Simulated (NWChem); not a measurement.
```tsv
	SMILES	formula	geometry optimised at
A	[N]1[Ge@@H]([NH2])[O]C=1	CH4GeN2O	PBE0/def2-SVP
B	CCB(Cl)Cl	C2H5BCl2	PBE0/def2-SVP
C	F[SiH](F)F	SiHF3	PBE0/def2-SVP
D	[NH2][Ga]([F])[F]	GaNH2F2	PBE0/def2-SVP
```

Question: Rank by dipole moment, lowest first, as NWChem gives it at TPSS/6-31G*. Flexible species stand in one conformer each, which need not be the lowest.

Answer: C (1.29 D), B (1.62 D), A (2.94 D), D (3.23 D)
